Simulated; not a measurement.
## What NaGeH3 (model cell, started as cubic perovskite with Ge in the octahedra) distorts into

Wanted: the energy along a soft mode of NaGeH3 (model cell, started as cubic perovskite with Ge in the octahedra) and the structure at the end.

Method: DFT PBE, scalar-relativistic, plane waves, PAW.

The structure was built from a prototype and need not be the compound's stable phase.

### Step 1. The structure

Symmetry: Pm-3m, No. 221, cubic system. The conventional cell has a = 3.923 Å, b = 3.923 Å, c = 3.923 Å, α = 90.00°, β = 90.00°, γ = 90.00°. Nearest to Na lie 12 H at 2.77 Å. Nearest to Ge lie 6 H at 1.96 Å. Nearest to H lie 2 Ge at 1.96 Å. Farther neighbours are not listed.

As a file:

```cif
data_structure
_symmetry_space_group_name_H-M 'P 1'
_symmetry_Int_Tables_number 1
_cell_length_a 3.9232
_cell_length_b 3.9232
_cell_length_c 3.9232
_cell_angle_alpha 90.000
_cell_angle_beta 90.000
_cell_angle_gamma 90.000
_cell_volume 60.39
loop_
_atom_site_label
_atom_site_type_symbol
_atom_site_fract_x
_atom_site_fract_y
_atom_site_fract_z
_atom_site_occupancy
Na1 Na 0.00000 0.00000 0.00000 1
Ge2 Ge 0.50000 0.50000 0.50000 1
H3 H 0.50000 0.50000 0.00000 1
H4 H 0.50000 0.00000 0.50000 1
H5 H 0.00000 0.50000 0.50000 1
```

### Step 2. The dispersion

The cell comes from relaxations at this level that are not shown. Stability and thermal properties need the whole zone. Linear response on a 4×4×4 q mesh gives force constants as far as a supercell of that size would.

File input.yaml:

```yaml
crystal:
  lattice:
    - [3.9232438297, 0.0, 0.0]
    - [0.0, 3.9232438297, 0.0]
    - [0.0, 0.0, 3.9232438297]
  atoms:
    - { symbol: Na, position: [0.0, 0.0, 0.0] }
    - { symbol: Ge, position: [0.5, 0.5, 0.5] }
    - { symbol: H, position: [0.5, 0.5, 0.0] }
    - { symbol: H, position: [0.5, 0.0, 0.5] }
    - { symbol: H, position: [0.0, 0.5, 0.5] }
kpoints:
  mp_grid: { grid: [12, 12, 12] }
hamiltonian:
  xc: pbe
scf:
  occupations: { method: methfessel_paxton, width: 0.2 }
output:
  eigenvalues: true
phonons:
  method: dfpt
  qmesh: [4, 4, 4]
  temperatures: { t_max: 1000, t_step: 50 }
  qpath:
    path:
      - [[0.0, 0.0, 0.0], [0.0, 0.5, 0.0], [0.5, 0.5, 0.0], [0.0, 0.0, 0.0], [0.5, 0.5, 0.5], [0.0, 0.5, 0.0]]
      - [[0.5, 0.5, 0.5], [0.5, 0.5, 0.0]]
    npoints: 10
```

Run with:

```sh
dft run input.yaml --threads 8 --pin off --max-ram 14336MiB --backend cpu --events-out ev --progress --plain --runs-dir out
```

Numbers of over 12 decimals in the logs are rounded to 6 here.

The log of the run:

```text
Engine: dft, aarch64-unknown-linux-gnu
Pseudopotentials: kind: paw
Pseudopotential: Na, paw, valence charge 9, recommended cutoff 420 eV (normal), Na.paw
Pseudopotential: Ge, paw, valence charge 14, recommended cutoff 420 eV (normal), Ge.paw
Pseudopotential: H, paw, valence charge 1, recommended cutoff 420 eV (normal), H.paw
Functional definition: PBE
  parameter kappa = 0.804
  parameter beta = 0.066725
  exchange = pbe_x(kappa = kappa, mu = beta*pi^2/3)
  correlation = pbe_c(beta = beta)
Crystal: 5 atoms, lattice volume = 60.386 Å³
Basis set: ecut = 420 eV, 1189 PW (Γ), exchange–correlation on 54×54×54 points (8 copies of the dense FFT grid, shifted against one another)
Bands: 18, of which v1, the nominal top of the filled ones, is band 13 counted from 1 (12 counted from 0)
Symmetry: 48 space group operations
k-points: 84 of 1728
Non-local potential: Na, projectors of the file, l = 0: 3, l = 1: 2, l = 2: 1
Non-local potential: Ge, projectors of the file, l = 0: 2, l = 1: 2, l = 2: 3, l = 3: 1
Non-local potential: H, projectors of the file, l = 0: 2, l = 1: 1
PAW form: soft (Blöchl's): semilocal exchange-correlation on the pseudo side does not see the compensation charge
PAW one-centre angular grid: Na, 110 points (default); XC on 64 Gauss nodes
PAW one-centre angular grid: Ge, 590 points (default); XC on 64 Gauss nodes
PAW one-centre angular grid: H, 110 points (default); XC on 64 Gauss nodes
Initial density: superposition of atomic densities (neutral atoms: chi_scale 0, normalization atom), corrected by the library's trained network
Initial wavefunctions: pseudopotential atomic-orbital guess
Functional: x = pbe(κ = 0.804, μ = 0.219515), c = pbe(β = 0.066725)
SCF iter   1: F=—  HF=-5828.176451 eV  |F-HF|=—  |Δ(HF+E_count)|=         —  Δρ=3.55e-3  dr2=1.11e-2  ethr=1.77e-3  ⟨swp⟩=5.1  Hψ=6601  notcnv=0
preconditioner: auto → Kerker (q_TF=auto, 2.371 Å⁻¹)  [metal: Δε(μ)=0.037 eV  Ē_g=9.616 eV  σ=0.200 eV  W_gap=0.15  n_scr=18 (ndim 8)  ℏωp=13.5 eV  f_vac=0.007  D(μ)=0.58/eV (n_scr^D=0)]
SCF iter   2: F=—  HF=-5828.173755 eV  |F-HF|=—  |Δ(HF+E_count)|=   2.70e-3  S|Δr|=    0.00e0  Δρ=2.42e-3  dr2=5.10e-3  ethr=4.28e-5  ⟨swp⟩=1.3  Hψ=2403  notcnv=0
SCF iter   3: F=—  HF=-5828.172581 eV  |F-HF|=—  |Δ(HF+E_count)|=   1.17e-3  S|Δr|=    0.00e0  Δρ=8.64e-4  dr2=1.06e-3  ethr=1.96e-5  ⟨swp⟩=2.0  Hψ=2072  notcnv=0
SCF iter   4: F=—  HF=-5828.172002 eV  |F-HF|=—  |Δ(HF+E_count)|=   5.79e-4  S|Δr|=    0.00e0  Δρ=4.46e-4  dr2=1.69e-4  ethr=4.06e-6  ⟨swp⟩=2.0  Hψ=2221  notcnv=0
SCF iter   5: F=—  HF=-5828.171967 eV  |F-HF|=—  |Δ(HF+E_count)|=   3.56e-5  S|Δr|=    0.00e0  Δρ=1.31e-4  dr2=1.11e-5  ethr=6.51e-7  ⟨swp⟩=2.1  Hψ=1857  notcnv=0
SCF iter   6: F=—  HF=-5828.171968 eV  |F-HF|=—  |Δ(HF+E_count)|=   1.63e-6  S|Δr|=    0.00e0  Δρ=4.59e-5  dr2=8.18e-7  ethr=4.27e-8  ⟨swp⟩=2.0  Hψ=2475  notcnv=0
SCF iter   7: F=—  HF=-5828.171969 eV  |F-HF|=—  |Δ(HF+E_count)|=   4.54e-7  S|Δr|=    0.00e0  Δρ=1.73e-5  dr2=1.16e-7  ethr=3.15e-9  ⟨swp⟩=2.0  Hψ=2562  notcnv=0
SCF iter   8: F=—  HF=-5828.171969 eV  |F-HF|=—  |Δ(HF+E_count)|=   5.05e-8  S|Δr|=    0.00e0  Δρ=3.50e-6  dr2=5.45e-9  ethr=4.47e-10  ⟨swp⟩=2.3  Hψ=2343  notcnv=0
SCF iter   9: F=—  HF=-5828.171969 eV  |F-HF|=—  |Δ(HF+E_count)|=   9.53e-9  S|Δr|=    0.00e0  Δρ=8.19e-7  dr2=4.34e-10  ethr=2.10e-11  ⟨swp⟩=2.0  Hψ=1807  notcnv=0
SCF iter  10: F=—  HF=-5828.171969 eV  |F-HF|=—  |Δ(HF+E_count)|=  8.47e-10  S|Δr|=    0.00e0  Δρ=1.84e-7  dr2=2.11e-11  ethr=1.67e-12  ⟨swp⟩=2.3  Hψ=2227  notcnv=0
SCF iter  11: F=-5828.171969 eV  HF=-5828.171969 eV  |F-HF|=1.82e-12  |Δ(HF+E_count)|=  7.19e-11  S|Δr|=    0.00e0  Δρ=4.82e-8  dr2=1.11e-12  ethr=1.00e-12  ⟨swp⟩=7.3  Hψ=6209  notcnv=0
the search or the solves at the SCF's close seem to have found levels that the self-consistency loop had missed (the run counts 1). By its estimate they hold under 1e-12 electrons; where the run keeps them, the occupations were computed again with them
SCF 1 converged in 11 iterations: F = -5828.171969 eV  dr2 = 1.11e-12
  greatest PAW one-centre occupation: 0.999 electrons in one spin orbital (limit 2), on the Na atom at site 0 (counted from 0), in its partial waves of l = 0
Initial density: read from a saved state, or passed on in memory by an earlier SCF of this step, an earlier step, the calling program or the single point that the run made first
iter 1 solved again at ethr=3.42e-8 eV; its pass at ethr=3.10e-3 eV (dr2=8.89e-6 eV) is discarded
SCF iter   1: F=—  HF=-5828.171967 eV  |F-HF|=—  |Δ(HF+E_count)|=         —  Δρ=1.87e-7  dr2=9.34e-12  ethr=3.42e-8  ⟨swp⟩=3.1  Hψ=10836  notcnv=0
eigensolver tolerance schedule: the retry pair's looser diagonalisation over-reported the residual by 951922.39 of it (diagonalisation noise at an unbounded share of the residual, at the tolerance the schedule requests for it); recorded, not acted on — ethr = c·dr2/N_el stays at c = 1.0e-1
preconditioner: auto → Kerker (q_TF=auto, 2.371 Å⁻¹)  [metal: Δε(μ)=0.037 eV  Ē_g=9.577 eV  σ=0.200 eV  W_gap=0.16  n_scr=18 (ndim 8)  ℏωp=13.5 eV  f_vac=0.007  D(μ)=0.56/eV (n_scr^D=0)]
SCF iter   2: F=—  HF=-5828.171969 eV  |F-HF|=—  |Δ(HF+E_count)|=   1.18e-6  S|Δr|=    0.00e0  Δρ=8.61e-8  dr2=1.55e-12  ethr=1.00e-12  ⟨swp⟩=5.9  Hψ=6159  notcnv=0
SCF iter   3: F=-5828.171969 eV  HF=-5828.171969 eV  |F-HF|=9.09e-13  |Δ(HF+E_count)|=  2.73e-12  S|Δr|=    0.00e0  Δρ=5.58e-8  dr2=6.96e-13  ethr=1.00e-12  ⟨swp⟩=1.0  Hψ=3372  notcnv=0
SCF 2 converged in 3 iterations: F = -5828.171969 eV  dr2 = 6.96e-13
phonons: the bands overlap, so this run is a metal and interpolates without the dipole-dipole term. If the crystal is really an insulator or semiconductor, its LO-TO splitting is missing
NSCF: frozen V_eff on 84 k-points
WARN: eigensolver did not converge in 5 slots of this pass, the one above among them; of largest residual over every band (k=1): 1 band(s) unlocked (lowest unlocked band 17, counted from 0; max residual 3.35e-3 eV among the unlocked bands, 3.35e-3 eV over every band); of lowest unlocked band (k=0): band 17
NSCF: frozen V_eff on 343 k-points
DFPT response loops at q = (0, 0, 0) (fractional): preconditioner auto → Kerker (q_TF=auto, 2.371 Å⁻¹) (partly filled bands, converged f_vac=0.007); β = 1.00, the filter's whole step (`scf.mixing.beta` (0.50) is not read by the response loops under this deck's `scf.mixing.preconditioner`; to damp them name `kerker` or `kerker_dos`, under which they read `scf.mixing.beta`, and type it under 1.00, their step now; both keys bind the ground state too); Broyden in place of MSR1
NSCF: frozen V_eff on 1176 k-points
DFPT response loops at q = (0, 0, 0.25) (fractional): mixed as the last ones told, above
NSCF: frozen V_eff on 686 k-points
DFPT response loops at q = (0, 0, -0.5) (fractional): mixed as the last ones told, above
NSCF: frozen V_eff on 2016 k-points
DFPT response loops at q = (0, 0.25, 0.25) (fractional): mixed as the last ones told, above
NSCF: frozen V_eff on 1176 k-points
DFPT response loops at q = (0, 0.25, -0.5) (fractional): mixed as the last ones told, above
NSCF: frozen V_eff on 686 k-points
DFPT response loops at q = (0, -0.5, -0.5) (fractional): mixed as the last ones told, above
NSCF: frozen V_eff on 3456 k-points
DFPT response loops at q = (0.25, 0.25, 0.25) (fractional): mixed as the last ones told, above
NSCF: frozen V_eff on 2016 k-points
DFPT response loops at q = (0.25, 0.25, -0.5) (fractional): mixed as the last ones told, above
NSCF: frozen V_eff on 1176 k-points
DFPT response loops at q = (0.25, -0.5, -0.5) (fractional): mixed as the last ones told, above
NSCF: frozen V_eff on 686 k-points
DFPT response loops at q = (-0.5, -0.5, -0.5) (fractional): mixed as the last ones told, above
SCF converged after 11 iterations
Stability not checked: this state was not tested for a lower state beside it, because cold or Methfessel-Paxton smearing, or corrected tetrahedra, fill the levels in a way that the test cannot read (fill_not_monotonic; see scf.lower_state_search)
Free energy (F): -5828.171969 eV
Harris-Foulkes:  -5828.171969 eV  (|F-HF|=1.82e-12)
Internal energy: -5828.172023 eV  (E = F + TS)
E sigma→0 (E₀):  -5828.171982 eV
Entropy (-TS):   0.000054 eV (0.011 meV/atom)
Fermi energy:    5.474752 eV
--- Per-component energies (eV) ---
  E_band       = -411.468606
  E_kinetic    = 270.446651
  E_local      = -3887.227419  (includes V_loc(G=0)·N_el)
  E_nonlocal   = 534.530220
  E_hartree    = 1584.033100
  E_xc         = -141.311262
  E_vxc        = -149.161817  (∫ρ·V_xc dr)
  E_paw        = -2280.905137  (= ΣΔE_a)
  E_vpaw       = -348.119198  (= ΣTr[D̂ρ^β])
  E_aug_tail   = -0.003261  (compensation charges beyond the density's cutoff)
  E_ewald      = -1907.734915
  E_smearing   = 0.000054  (= −TS)
  E_closure    = 0.000000  (closes the sum)
  Σ components = -5828.171969   (vs F -5828.171969, Δ=0.00e0)
--- Band table (eV; the first three rows and the last of 84) ---
  k-point 0: bands = [... 9 lower, -6.0334, 2.7083, 2.7083, 5.3170, 5.3170, 5.3170, 6.8468, 13.3347, ... 1 higher]
  k-point 1: bands = [... 9 lower, -5.9829, 2.2549, 2.7275, 5.3538, 5.3538, 5.3878, 7.4127, 12.9031, ... 1 higher]
  k-point 2: bands = [... 9 lower, -5.8353, 1.3218, 2.7815, 5.4589, 5.4589, 5.5692, 8.7081, 11.9717, ... 1 higher]
  k-point 83: bands = [... 9 lower, -2.2035, -0.4130, -0.4130, -0.4130, 7.3368, 7.3368, 7.3368, 10.4824, ... 1 higher]
--- Phonons (Γ-DFPT): 4 representative perturbations + reference (Σ response iterations 15) ---
  ASR residual: 2.107e-5 → 0.000e0 eV/Å²; symmetrization residual: 4.315e-7 eV/Å²
  ASR residual per site (eV/Å²): 2.11e-5 1.42e-7 1.39e-5 1.39e-5 1.39e-5
  Γ frequencies (cm⁻¹): -1210.20 -1210.20 -1210.20 0.00 0.00 0.00 68.39 68.39 68.39 624.71 624.71 624.71 642.64 642.64 642.64
--- Phonons (arbitrary-q DFPT): 10 irreducible q on the 4×4×4 mesh ---
  q = [0.0000, 0.0000, 0.0000] (star 1, of the zone-centre solve; hermiticity 1.61e-7, symmetrization 4.09e-12): -1210.20 -1210.20 -1210.20 -0.00 0.00 0.00 68.39 68.39 68.39 624.71 624.71 624.71 642.64 642.64 642.64
  q = [0.0000, 0.0000, 0.2500] (star 6, 9 solved perturbations in 4536 linear systems a pass and spin channel, the states on 588 of 1728 k-point pairs; hermiticity 3.75e-7, symmetrization 1.94e-12): -1265.86 -1265.86 26.17 26.17 64.90 64.90 78.53 104.15 558.57 558.57 610.38 624.10 631.54 631.54 772.32
  q = [0.0000, 0.0000, -0.5000] (star 3, 9 solved perturbations in 2646 linear systems a pass and spin channel, the states on 343 of 1728 k-point pairs; hermiticity 1.59e-7, symmetrization 2.22e-12): -1337.68 -1337.68 58.89 58.89 77.93 77.93 124.63 126.37 365.50 365.50 573.81 595.35 627.78 627.78 982.51
  q = [0.0000, 0.2500, 0.2500] (star 12, 9 solved perturbations in 7686 linear systems a pass and spin channel, the states on 1008 of 1728 k-point pairs; hermiticity 4.53e-7, symmetrization 1.48e-13): -1304.12 35.10 43.18 62.39 84.75 95.93 108.66 434.08 554.64 556.84 614.48 632.71 664.45 733.01 878.33
  q = [0.0000, 0.2500, -0.5000] (star 12, 15 solved perturbations on 588 of 1728 k-point pairs; hermiticity 1.92e-7, symmetrization 5.59e-14): -1352.07 59.22 65.54 81.05 83.79 90.44 139.91 230.92 314.16 549.82 592.15 616.56 727.22 741.34 1008.00
  q = [0.0000, -0.5000, -0.5000] (star 3, 9 solved perturbations in 2646 linear systems a pass and spin channel, the states on 343 of 1728 k-point pairs; hermiticity 1.53e-7, symmetrization 8.08e-14): -1413.25 -223.73 60.18 70.38 70.38 108.00 161.22 161.22 254.49 254.49 568.03 568.03 812.26 818.24 1054.99
  q = [0.2500, 0.2500, 0.2500] (star 8, 4 solved perturbations in 4536 linear systems a pass and spin channel, the states on 1728 of 1728 k-point pairs; hermiticity 4.49e-7, symmetrization 2.14e-12): 56.52 56.52 71.93 88.40 88.40 121.89 420.31 425.54 425.54 516.80 684.95 684.95 730.78 891.23 891.23
  q = [0.2500, 0.2500, -0.5000] (star 12, 9 solved perturbations in 7686 linear systems a pass and spin channel, the states on 1008 of 1728 k-point pairs; hermiticity 2.28e-7, symmetrization 8.78e-13): -62.03 69.73 73.23 78.72 111.74 140.80 166.52 215.04 411.63 527.94 693.10 715.59 739.58 898.42 1032.88
  q = [0.2500, -0.5000, -0.5000] (star 6, 9 solved perturbations in 4536 linear systems a pass and spin channel, the states on 588 of 1728 k-point pairs; hermiticity 8.18e-8, symmetrization 1.27e-13): -239.50 -66.58 -66.58 75.96 85.57 85.57 143.69 186.37 186.37 527.93 713.13 713.13 803.71 972.81 1076.58
  q = [-0.5000, -0.5000, -0.5000] (star 1, 4 solved perturbations in 931 linear systems a pass and spin channel, the states on 343 of 1728 k-point pairs; hermiticity 6.90e-8, symmetrization 3.06e-12): -254.24 -254.24 -254.24 88.77 88.77 88.77 174.81 174.81 174.81 533.37 795.11 795.11 795.11 1074.63 1074.63
  sum rule: each row above includes the acoustic sum rule's correction from the zone centre's row sums; it moved no ω² by more than (1.93 cm⁻¹)²
  mesh force constants: q→R imaginary residual 1.34e-18; ASR residual 2.107e-5 → 0.000e0 eV/Å²; symmetrization residual 4.441e-15 eV/Å²
  interpolated dispersion: 62 rows × 15 modes
  density of states and harmonic sums: on the 16×16×16 q-mesh, interpolated from the force constants of a 4×4×4 supercell (no non-analytic term)
  largest difference from the sums on the solved wave vectors: F 1.43e-2 eV, S 5.17e-5 and C_V 3.59e-5 eV/K
  zero-point energy: 0.324742 eV/cell   skipped modes (ω ≤ 0): 319, of them read as no rigid motion or as one in doubt: 316 (1.790e0 modes/cell left out, lowest -1413.25 cm⁻¹)   left out of the sums: 1.19e-1 of the cell's modes: C_V's classical limit lies that fraction below 3 k_B per atom; for a crystal, a wire or a layer, F and S can be off by more, and a phonons.interpolated_qmesh denser along its periods is the remedy for the sampling
```

Run time: 8.6 min. Hardware: 8 threads of Arm Neoverse V2, shared host; peak memory 3.9 GiB; 66 min of CPU time.

In the SCF lines HF is the Harris–Foulkes energy and dr2 the Hartree energy of the density residual, in eV; the loop may stop once dr2 is under the threshold and the program's other checks hold. Hψ counts applications of the Hamiltonian.

Numbers from this step:

| Property | Result |
| --- | --- |
| volume per atom | 12.08 Å³ |
| gap on the k-mesh | 0 eV |
| sum-rule residual before enforcement | 2.11e-5 eV/Å² |
| lowest frequency on the path | -1413 cm⁻¹ |
| point group | m-3m |
| highest frequency on the path or at a solved wavevector | 1145 cm⁻¹ |
| highest optical mode at the zone centre (no LO-TO term) | 642.6 cm⁻¹ |
| lowest optical zone-centre mode | -1210 cm⁻¹ |
| lowest mode on the q mesh (acoustic modes at Γ apart) | -1413 cm⁻¹ |

Frequencies (cm⁻¹) solved at each irreducible wavevector; negative means imaginary. Frequencies by wavevector, by row:

```
q in reciprocal lattice units  star  mode 1  mode 2  mode 3  mode 4  mode 13  mode 14  mode 15
                        0 0 0     1   -1210   -1210   -1210       0    642.6    642.6    642.6
                     0 0 0.25     6   -1266   -1266    26.2    26.2    631.5    631.5    772.3
                     0 0 -0.5     3   -1338   -1338    58.9    58.9    627.8    627.8    982.5
                  0 0.25 0.25    12   -1304    35.1    43.2    62.4    664.5      733    878.3
                  0 0.25 -0.5    12   -1352    59.2    65.5      81    727.2    741.3     1008
                  0 -0.5 -0.5     3   -1413  -223.7    60.2    70.4    812.3    818.2     1055
               0.25 0.25 0.25     8    56.5    56.5    71.9    88.4    730.8    891.2    891.2
               0.25 0.25 -0.5    12     -62    69.7    73.2    78.7    739.6    898.4     1033
               0.25 -0.5 -0.5     6  -239.5   -66.6   -66.6      76    803.7    972.8     1077
               -0.5 -0.5 -0.5     1  -254.2  -254.2  -254.2    88.8    795.1     1075     1075
```

Interpolated from a 4×4×4 q mesh. The phonon branches at the labelled points (cm⁻¹):

```
    point  branch 1  branch 2  branch 3  branch 4  branch 12  branch 13  branch 14  branch 15
        Γ     -1210     -1210     -1210         0        625        643        643        643
  halfway     -1266     -1266        26        26        624        632        632        772
        X     -1338     -1338        59        59        595        628        628        982
  halfway     -1352        59        66        81        617        727        741       1008
        M     -1413      -224        60        70        568        812        818       1055
  halfway     -1304        35        43        62        633        664        733        878
        Γ     -1210     -1210     -1210         0        625        643        643        643
  halfway        56        56        72        88        685        731        891        891
        R      -254      -254      -254        89        795        795       1075       1075
  halfway       -62        70        73        79        716        740        898       1033
        X     -1338     -1338        59        59        595        628        628        982
jump to R      -254      -254      -254        89        795        795       1075       1075
  halfway      -240       -67       -67        76        713        804        973       1077
        M     -1413      -224        60        70        568        812        818       1055
```

Symmetry leaves 10 wavevectors to solve. The lowest mode among them, the acoustic zeros apart, lies at q = (0, -0.5, -0.5) and is imaginary, 1413.2i cm⁻¹, so the energy falls along it.

(Continued in part 2 of 4.)

[Logs are printed without paths, hosts, clocks, repeated set-up lines and the standing remarks that a program may print on its own settings, such as how far it seeks lower states.]

[Hosts, paths, dates, database ids (printed as entryN), source tags and the programs' standing remarks are cut or masked in the printed files.]
